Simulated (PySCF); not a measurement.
Gas-phase reaction: Mo2O6 + 4 HO2 = 2 MoO2(OH)2 + 6 O

Computed with PySCF (xtb for GFN2) and rigid-rotor harmonic-oscillator thermochemistry at 1 bar. † marks an energy on the PBE0/def2-TZVP geometry and frequencies; other levels use their own. MP2 freezes the core. Open shells (unrestricted): HO2 (multiplicity 2), O (multiplicity 3, electronic degeneracy 9); the rest are closed-shell singlets. GFN2 has no spin-polarisation term. Spin-orbit splitting is ignored; it lowers the true energy and changes the entropy of O. B3LYP is the form with VWN-RPA correlation. Mo: scalar-relativistic def2 core potential, no spin-orbit coupling. No R ln 2 is added for the mirror-image form of MoO2(OH)2. MP2 isn't extrapolated to the basis-set limit; its ΔH°(298 K) is 729.2 kJ in def2-SVP and 833.8 kJ in def2-TZVPP. The harmonic model lacks anharmonicity and excited electronic states, which grow with temperature; levels with a mode under 35 cm⁻¹ are left out. Soft modes under 120 cm⁻¹ make the harmonic entropy rough for Mo2O6. Warning, point group unlike the PBE0 one: MoO2(OH)2 (GFN2-xTB).

```csv
level,"ΔE electronic, kJ","ΔH°(298 K), kJ","ΔS°(298 K), J/K","ΔG°(1400 K), kJ"
B3LYP/def2-TZVP†,909,888,334,363
BLYP/def2-TZVP†,1070,1049,334,524
GFN2-xTB,2620,2601,321,2094
M06-2X/def2-TZVP†,866,845,334,320
MP2/def2-SVP†,750,729,334,204
```
ΔH° is lowest at MP2/def2-SVP† and highest at GFN2-xTB. No reference value is set beside these.
